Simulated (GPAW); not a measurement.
# Collinear magnetic orders of 1 ML Fe on Os(0001), fcc site, 3 substrate layers with GPAW, part 2 of 2

Aim: find out whether 1 ML Fe on Os(0001), fcc site, 3 substrate layers carries moments, and which collinear order costs least.

GPAW 26.7.0; PBE; plane waves with GPAW's PAW setups, scalar-relativistic.

So far. Step 2 (Start 1: ferro +): After 25 cycles the largest moment stands at 2.68 μB.

## (3) Start 2: antiferro q=(0,1/2,0) +-

Another pattern of signs weighs the neighbour shells otherwise.

This order needs a doubled cell of 8 atoms. Its mesh is chosen so that both cells sample the same points.

Input file order2.py:

```python
import json
import numpy as np
from ase import Atoms
from ase.parallel import paropen, parprint
from gpaw import GPAW

atoms = Atoms(['Os', 'Os', 'Os', 'Os', 'Os', 'Os', 'Fe', 'Fe'],
    cell=[[2.7341, 0.0, 0.0],
         [-2.7341, 4.7356, 0.0],
         [0.0, 0.0, 20.41961]],
    scaled_positions=[[0.0, 0.0, 0.342808],
         [0.0, 0.5, 0.342808],
         [0.666667, 0.1666665, 0.448581],
         [0.666667, 0.6666665, 0.448581],
         [0.0, 0.0, 0.554354],
         [0.0, 0.5, 0.554354],
         [0.333333, 0.3333335, 0.657192],
         [0.333333, 0.8333335, 0.657192]],
    pbc=True,
    magmoms=[0.0, 0.0, 0.0, 0.0, 0.0, 0.0, 2.8, -2.8])
atoms.calc = GPAW(mode={'name': 'pw', 'ecut': 500},
    xc='PBE',
    kpts={'size': (14, 7, 1), 'gamma': True},
    occupations={'name': 'fermi-dirac', 'width': 0.05},
    convergence={'density': 1e-05, 'energy': 1e-05},
    maxiter=250,
    symmetry={'tolerance': 1e-4},
    txt='order2.txt')
e = atoms.get_potential_energy(force_consistent=True)
res = {'free_energy': e, 'energy_sigma0': atoms.get_potential_energy(), 'fermi_energy': atoms.calc.get_fermi_level()}
res['moments'] = atoms.get_magnetic_moments().tolist()
res['total'] = atoms.get_magnetic_moment()
parprint('site moments (muB):', np.round(res['moments'], 3))
parprint(f"total moment: {res['total']:.3f} muB")
parprint(f'free energy: {e:.6f} eV')
atoms.calc.write('order2.gpw')
with paropen('results.json', 'w') as f:
    json.dump(res, f)
```

On the command line:

```
$ OMP_NUM_THREADS=1 mpirun -n 4 gpaw python order2.py > order2.log
```

Numbers of over 12 decimals in the logs are rounded to 6 here.

Log:

```text
site moments (muB): [ 0.027 -0.027 -0.015  0.015  0.031 -0.031  2.639 -2.639]
total moment: 0.000 muB
free energy: -80.210645 eV

--- order2.txt ---
Input parameters:
  mode=PW(ecut=500),
  convergence={'density': 1e-05, 'energy': 1e-05},
  kpts=MonkhorstPack(size=(14, 7, 1), gamma=True),
  maxiter=250,
  occupations=Occupations(name='fermi-dirac', width=0.05),
  symmetry=Symmetry(tolerance=0.0001),
  xc=XC(name='PBE')

Diagonalizing LCAO Hamiltonian
Converting LCAO to pw mode

          Fe
            Fe

         Os

           Os
             Os
               Os

         Os
           Os

Atoms  # Å, Bohr magnetons
|   | symbol |         x |        y |         z |    initial magnetic moments |
|---|--------|-----------|----------|-----------|-----------------------------|
| 0 |     Os |  0.000000 | 0.000000 |  7.000006 | ( 0.0000,  0.0000,  0.0000) |
| 1 |     Os | -1.367050 | 2.367800 |  7.000006 | ( 0.0000,  0.0000,  0.0000) |
| 2 |     Os |  1.367051 | 0.789266 |  9.159849 | ( 0.0000,  0.0000,  0.0000) |
| 3 |     Os |  0.000001 | 3.157066 |  9.159849 | ( 0.0000,  0.0000,  0.0000) |
| 4 |     Os |  0.000000 | 0.000000 | 11.319692 | ( 0.0000,  0.0000,  0.0000) |
| 5 |     Os | -1.367050 | 2.367800 | 11.319692 | ( 0.0000,  0.0000,  0.0000) |
| 6 |     Fe | -0.000001 | 1.578534 | 13.419604 | ( 0.0000,  0.0000,  2.8000) |
| 7 |     Fe | -1.367051 | 3.946334 | 13.419604 | ( 0.0000,  0.0000, -2.8000) |

Unit cell  # Å
| periodic |         x |        y |         z |   lengths |     angles |
|----------|-----------|----------|-----------|-----------|------------|
|      yes |  2.734100 | 0.000000 |  0.000000 |  2.734100 |  90.000000 |
|      yes | -2.734100 | 4.735600 |  0.000000 |  5.468200 |  90.000000 |
|      yes |  0.000000 | 0.000000 | 20.419610 | 20.419610 | 120.000001 |

Number of symmetries: 1

BZ-sampling:
  Number of BZ points: 98
  Number of IBZ points: 50

  Monkhorst-Pack size: [14, 7, 1]
  Monkhorst-Pack shift: [0.035714, 0.0, 0.0]

Plane wave coefficients: 6774
Cutoff: 500.0 eV

Spin-components: 2 (collinear spins)
Bands:           64
Projectors:      48
Spin-degeneracy: 1
Datatype:        complex128

Parallelization:
  kpt:    4
  domain: 1
  band:   1

Density:
  Valence electrons: 100.0
  Components: 2
  Grid points: [ 15  30 108]
  Charge: 0.0  # |e|

Potential:
  Grid points: [ 15  30 108]

[... setups left out ...]
Reference energy: -2882782.651431  # eV

eigensolver:
  PPCG
  Converge bands: occupied
  niter=2

density mixing:
  MSR1-Mixer
  Pratt-step length: 0.05
  Maximum mixing coefficient: 0.75
  Old densities: 10
  SVD Regularization: 0.005
  Good broyden scale: 1.0
  Trust region scale: 1.0
  Backstep threshold: 4.0
  History deletion threshold: 6.0
  Fourier metric: weight=20.0, sigma=0.015

occupation numbers:
  Fermi-Dirac:
    width: 0.0500  # eV

poisson solver:
  ecut: 4000.0  # eV

xc functional:
  name: PBE with 2 nearest neighbor stencil

convergence criteria:
- Maximum integral of absolute [dens]ity change: 1e-05 electrons / valence electron
- Maximum [total energy] change in last 3 cyles: 1e-05 eV / valence electron
- Maximum integral of absolute [eigenst]ate change: 4e-08 eV^2 / valence electron
maximum number of iterations: 250

SCF iterations
|iter     |      energy | eigst |  dens |  magmom |
|---------|-------------|-------|-------|---------|
|iter:   1|       0s |  -84.359609 | +0.56 |       |  +0.0000|
|iter:   2|      22s | -114.807424 | +0.10 | -0.88 |  +0.0000|
|iter:   3|      44s |  -81.493859 | -0.41 | -0.59 |  +0.0000|
|iter:   4|      65s |  -81.241599 | -1.31 | -1.20 |  +0.0000|
|iter:   5|      87s |  -80.664422 | -1.75 | -1.18 |  -0.0000|
|iter:   6|     109s |  -80.322446 | -1.59 | -1.31 |  -0.0000|
|iter:   7|     130s |  -80.123462 | -1.56 | -1.39 |  -0.0000|
|iter:   8|     152s |  -80.062965 | -2.11 | -1.50 |  +0.0000|
|iter:   9|     173s |  -80.030988 | -1.95 | -1.61 |  +0.0000|
|iter:  10|     195s |  -80.049068 | -2.72 | -1.81 |  +0.0000|
[... 15 iterations left out ...]
|iter:  26|     539s |  -80.173444 | -5.01 | -3.30 |  -0.0000|
|iter:  27|     560s |  -80.173237c| -5.84 | -3.10 |  -0.0000|
|iter:  28|     582s |  -80.173251c| -6.33 | -3.82 |  +0.0000|
|iter:  29|     603s |  -80.173262c| -7.01 | -4.21 |  +0.0000|
|iter:  30|     623s |  -80.173265c| -7.51c| -4.42 |  -0.0000|
|iter:  31|     645s |  -80.173273c| -7.35 | -4.49 |  -0.0000|
|iter:  32|     666s |  -80.173276c| -7.64c| -4.65 |  -0.0000|
|iter:  33|     688s |  -80.173280c| -7.64c| -4.74 |  -0.0000|
|iter:  34|     709s |  -80.173282c| -7.76c| -4.68 |  -0.0000|
|iter:  35|     728s |  -80.173277c| -7.49c| -5.03c|  +0.0000|

Converged in 35 steps
Energy contributions relative to reference atoms: (reference = -2882782.651431)

Energy contributions:
  Kinetic:           6.097036
  Coulomb:         -12.806539
  Zero:             -1.020716
  External:          0.000000
  Xc:              -72.405690
  Entropy:          -0.074736
  Spinorbit:         0.000000
  ----------------------------
  Free energy:     -80.210645
  Extrapolated:    -80.173277

dipole moment: (-16.417510, -35.609230, 0.101216)  # |e|*Ang

Total magnetic moment: (0.000000, 0.000000, 0.000015)

Local magnetic moments
|        x |        y |         z |
|----------|----------|-----------|
| 0.000000 | 0.000000 |  0.027438 |  # Os   0
| 0.000000 | 0.000000 | -0.027438 |  # Os   1
| 0.000000 | 0.000000 | -0.014998 |  # Os   2
| 0.000000 | 0.000000 |  0.014998 |  # Os   3
| 0.000000 | 0.000000 |  0.030622 |  # Os   4
| 0.000000 | 0.000000 | -0.030623 |  # Os   5
| 0.000000 | 0.000000 |  2.639155 |  # Fe   6
| 0.000000 | 0.000000 | -2.639142 |  # Fe   7

Fermi level: 3.044
Eigenvalues  # (at kpt = [0.000, 0.000, 0.000])
| band index |      eig [eV] | occ [0-1] |      eig [eV] | occ [0-1] |
|------------|---------------|-----------|---------------|-----------|
|          0 |       -43.612 |     1.000 |       -43.612 |     1.000 |
|        ... |               |           |               |           |
|         42 |         1.208 |     1.000 |         1.209 |     1.000 |
|         43 |         1.718 |     1.000 |         1.718 |     1.000 |
|         44 |         2.042 |     1.000 |         2.042 |     1.000 |
|         45 |         2.328 |     1.000 |         2.328 |     1.000 |
|         46 |         2.366 |     1.000 |         2.366 |     1.000 |
|         47 |         2.510 |     1.000 |         2.510 |     1.000 |
|         48 |         2.557 |     1.000 |         2.557 |     1.000 |
|         49 |         2.715 |     0.999 |         2.715 |     0.999 |
|         50 |         3.273 |     0.010 |         3.273 |     0.010 |
|         51 |         3.355 |     0.002 |         3.355 |     0.002 |
|         52 |         3.535 |     0.000 |         3.535 |     0.000 |
|         53 |         3.697 |     0.000 |         3.696 |     0.000 |
|         54 |         4.082 |     0.000 |         4.081 |     0.000 |
|         55 |         4.085 |     0.000 |         4.085 |     0.000 |
|         56 |         4.240 |     0.000 |         4.240 |     0.000 |
|         57 |         4.715 |     0.000 |         4.715 |     0.000 |
|        ... |               |           |               |           |
|         63 |         5.645 |     0.000 |         5.645 |     0.000 |

No gap
No difference between direct/indirect transitions
```

Elapsed: 13 min, on 4 MPI ranks of Arm Neoverse V1, shared host; peak memory 2 GiB.

Spin moment in the augmentation sphere by atom:

```tsv
atom	spin moment in the augmentation sphere (μB)
Os1	0.03
Os2	-0.03
Os3	-0.01
Os4	0.01
Os5	0.03
Os6	-0.03
Fe7	2.64
Fe8	-2.64
```

This step gave:

| Item | Value |
| --- | --- |
| magnetization | 0 μB |
| final state | antiferromagnetic |

It lies 13.9 meV a seeded atom under the first start, and its largest moment is 2.64 μB against 2.68 μB.

## (4) Run 3 (no spin polarisation)

This run holds no moments, which gives a state to set the others against.

Input file nospin.py:

```python
import json
import numpy as np
from ase import Atoms
from ase.parallel import paropen, parprint
from gpaw import GPAW

atoms = Atoms(['Os', 'Os', 'Os', 'Fe'],
    cell=[[2.7341, 0.0, 0.0],
         [-1.36705, 2.3678, 0.0],
         [0.0, 0.0, 20.41961]],
    scaled_positions=[[0.0, 0.0, 0.342808],
         [0.666667, 0.333333, 0.448581],
         [0.0, 0.0, 0.554354],
         [0.333333, 0.666667, 0.657192]],
    pbc=True)
atoms.calc = GPAW(mode={'name': 'pw', 'ecut': 500},
    xc='PBE',
    kpts={'size': (14, 14, 1), 'gamma': True},
    occupations={'name': 'fermi-dirac', 'width': 0.05},
    convergence={'density': 1e-05, 'energy': 1e-05},
    maxiter=250,
    symmetry={'tolerance': 1e-4},
    txt='nospin.txt')
e = atoms.get_potential_energy(force_consistent=True)
res = {'free_energy': e, 'energy_sigma0': atoms.get_potential_energy(), 'fermi_energy': atoms.calc.get_fermi_level()}
parprint(f'free energy: {e:.6f} eV')
atoms.calc.write('nospin.gpw')
with paropen('results.json', 'w') as f:
    json.dump(res, f)
```

On the command line:

```
$ OMP_NUM_THREADS=1 mpirun -n 4 gpaw python nospin.py > nospin.log
```

Log:

```text
free energy: -39.558710 eV

--- nospin.txt ---
Input parameters:
  mode=PW(ecut=500),
  convergence={'density': 1e-05, 'energy': 1e-05},
  kpts=MonkhorstPack(size=(14, 14, 1), gamma=True),
  maxiter=250,
  occupations=Occupations(name='fermi-dirac', width=0.05),
  symmetry=Symmetry(tolerance=0.0001),
  xc=XC(name='PBE')

Diagonalizing LCAO Hamiltonian
Converting LCAO to pw mode

        Fe

       Os

           Os

[...]
|          0 |       -43.578 |     2.000 |
|        ... |               |           |
|         19 |         0.720 |     2.000 |
|         20 |         0.720 |     2.000 |
|         21 |         1.595 |     2.000 |
|         22 |         1.832 |     2.000 |
[...]
|         30 |         3.997 |     0.000 |
|         31 |         3.997 |     0.000 |
|         32 |         4.652 |     0.000 |
|         33 |         4.652 |     0.000 |

No gap
No difference between direct/indirect transitions

[key lines of the parts left out:]
Free energy:     -39.558710
Converged in 21 steps
dipole moment: (-8.198855, -17.815382, 0.039363)  # |e|*Ang
Fermi level: 2.900
```

Run time: 28 s. Hardware: 4 MPI ranks; peak memory 0.84 GiB.

This step gave:

| Property | Result |
| --- | --- |
| final state | non-magnetic (no spin polarisation) |

It lies 533 meV a seeded atom over the first start.

## (5) Energies of the orders

These are free energies at a smearing of 0.05 eV, so its entropy term is in the differences. They are divided by the number of seeded atoms, so that cells of unlike size compare. Wavevectors q in the names are fractions of the reciprocal vectors of the first run's cell.

Orders:

```tsv
start	final state	typed order kept	energy over the lowest (meV a seeded atom)	largest site moment (μB)	net moment (μB a primitive cell)	mesh matched	CPU time (s)
ferro +	ferromagnetic	yes	13.94	2.68	2.827	yes	255
antiferro q=(0,1/2,0) +-	antiferromagnetic	yes	0	2.639	0	yes	3053
no spin polarisation	non-magnetic	-	546.6	0	0	yes	111.2
```

## (6) Outcome

```json
{
  "lowest state found": "antiferromagnetic (typed antiferro q=(0,1/2,0) +-)",
  "largest site moment": "2.64 μB",
  "next state": "ferromagnetic, 13.9 meV a seeded atom higher",
  "energy gained by spin polarisation": "547 meV a seeded atom"
}
```

The lowest state found is antiferromagnetic, reached from the start antiferro q=(0,1/2,0) +-, with moments up to 2.64 μB. The next state costs 14 meV a seeded atom. Only 3 starts are shown; other collinear patterns, canted and longer-period orders are not.

[Logs and program files are shortened in this print: banners, set-up blocks, solver, clock and traceback lines can be left out without a mark of their own.]

[Logs are printed without paths, hosts, clocks, repeated set-up lines and the standing remarks that a program may print on its own settings, such as how far it seeks lower states.]

[Hosts, paths, dates, database ids (printed as entryN), source tags and the programs' standing remarks are cut or masked in the printed files.]

[Where a cell is said to come from a database of computed structures, the database is the Materials Project.]
